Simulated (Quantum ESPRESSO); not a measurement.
# Ca₃AsCl₃: field gradients at the nuclei

```xyz
7
Lattice="5.7562 0.0000 0.0000 0.0000 5.7562 0.0000 0.0000 0.0000 5.7562" Properties=species:S:1:pos:R:3 pbc="T T T"
Ca     2.8781     0.0000     0.0000
Ca     0.0000     2.8781     0.0000
Ca     0.0000     0.0000     2.8781
As     0.0000     0.0000     0.0000
Cl     2.8781     0.0000     2.8781
Cl     0.0000     2.8781     2.8781
Cl     2.8781     2.8781     0.0000
```
Geometry: a computed entry of the Materials Project; it was not checked against measured cells. It is Ca3AsCl3 in Pm-3m; whether this form has been observed was not checked. Stability against distortions was not tested.

Principal values are ordered |Vxx| ≤ |Vyy| ≤ |Vzz|, η = (Vxx − Vyy)/Vzz, and C_Q = eQVzz/h is given by its size. Cores are frozen. Against all-electron runs on small test molecules, this scheme's |Vzz| missed by −3 to −9 % on Cl. Ca had no test against all-electron runs.

Quadrupole moments taken as inputs (sizes, barn, from the tables of PySCF and pymatgen): ⁴³Ca 0.0408, ⁷⁵As 0.314, ³⁵Cl 0.0817.

Problem. What do the calculations give at each independent site (field gradients by a PBE PAW density (pw.x of a modified build of Quantum ESPRESSO, JTH datasets) with the all-electron reconstruction of Petrilli and co-workers, 25 Ha, k-mesh 4×4×4 through Γ)?

Solution. 
| site | site symmetry | Vzz (a.u.) | η_Q | ∣C_Q∣ (MHz) |
|---|---|---|---|---|
| Ca (atoms 1, 2, 3) | 4/mmm | -0.515 | 0.00 | 4.94 (⁴³Ca) |
| As (atom 4) | m-3m | 0 | – | 0 (⁷⁵As) |
| Cl (atoms 5, 6, 7) | 4/mmm | -0.606 | 0.00 | 11.6 (³⁵Cl) |
